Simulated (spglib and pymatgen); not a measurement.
```cif
data_P4Rb2S14V2
_chemical_formula_sum 'Rb2 V2 P4 S14'
_space_group_name_H-M_alt 'C2'
_space_group_IT_number 5
_space_group_name_Hall 'C 2y'
_cell_length_a 8.68059
_cell_length_b 9.78110
_cell_length_c 6.82841
_cell_angle_alpha 90.000
_cell_angle_beta 97.640
_cell_angle_gamma 90.000
loop_
_atom_site_label
_atom_site_type_symbol
_atom_site_symmetry_multiplicity
_atom_site_Wyckoff_symbol
_atom_site_fract_x
_atom_site_fract_y
_atom_site_fract_z
_atom_site_occupancy
Rb1 Rb 2 b 0.50000 0.60914 0.50000 1
V1 V 2 a 0.00000 0.49840 0.00000 1
P1 P 4 c 0.19915 0.85282 0.07883 1
S1 S 2 a 0.00000 0.98346 0.00000 1
S2 S 4 c 0.63715 0.17958 0.21077 1
S3 S 4 c 0.16101 0.47224 0.73011 1
S4 S 4 c 0.18661 0.33980 0.16416 1
```

Q: Describe the stacking of atomic layers parallel to (001) and the surface mesh of an ideal cut.

A: Surface mesh 6.539 Å × 6.539 Å, angle 96.8°, area 42.45 Å². The stacking repeats (up to a lateral shift) every 6.768 Å. Layers (atoms within 0.1 Å grouped), per mesh:

| layer | height (Å) | atoms | gap to next (Å) |
|---|---|---|---|
| 1 | 0.00 | Rb | 1.56 |
| 2 | 1.56 | S | 0.40 |
| 3 | 1.96 | S | 0.32 |
| 4 | 2.27 | S | 0.58 |
| 5 | 2.85 | P | 0.53 |
| 6 | 3.38 | S V | 0.53 |
| 7 | 3.92 | P | 0.58 |
| 8 | 4.49 | S | 0.32 |
| 9 | 4.81 | S | 0.40 |
| 10 | 5.21 | S | 1.56 |

Coordinates from mp-9102 of the Materials Project (computed, not measured). Worked out with spglib and pymatgen to 0.01 Å.
